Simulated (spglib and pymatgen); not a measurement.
Film: LaZn5, P6/mmm (No. 191), a = b = 5.4045 Å, c = 4.2385 Å, α = β = 90.00°, γ = 120.00°.

Substrate: AlN, P6₃mc (No. 186), a = b = 3.1286 Å, c = 5.0170 Å, α = β = 90.00°, γ = 120.00°; face (110).

**Question.** Find a small coincidence cell for low-index faces of LaZn5 on AlN (110), and its misfit.

**Answer.** One answer among several that fit: lattice matching after Zur and McGill, cells up to 250 Å², about 3 % in length and 1 % in angle, strain as put on the film; geometry alone, chemistry at the interface ignored.

```json
[
 {"film face": "(001)", "film meshes": "none", "substrate meshes": "–", "area (Å²)": "–", "side 1 (Å)": "–", "side 2 (Å)": "–", "angle (°)": "–", "strain 1 (%)": "–", "strain 2 (%)": "–"},
 {"film face": "(100)", "film meshes": "6", "substrate meshes": "5", "area (Å²)": "135.9", "side 1 (Å)": "5.42", "side 2 (Å)": "25.08", "angle (°)": "90.0", "strain 1 (%)": "+0.3", "strain 2 (%)": "-1.4"},
 {"film face": "(110)", "film meshes": "none", "substrate meshes": "–", "area (Å²)": "–", "side 1 (Å)": "–", "side 2 (Å)": "–", "angle (°)": "–", "strain 1 (%)": "–", "strain 2 (%)": "–"},
 {"film face": "(101)", "film meshes": "4", "substrate meshes": "5", "area (Å²)": "135.9", "side 1 (Å)": "5.42", "side 2 (Å)": "25.08", "angle (°)": "90.0", "strain 1 (%)": "+0.3", "strain 2 (%)": "-0.7"}
]
```

AlN: Coordinates from mp-661 of the Materials Project (computed, not measured).

Structure: Materials Project mp-2424, relaxed with DFT. Analysis: spglib and pymatgen, 0.01 Å.
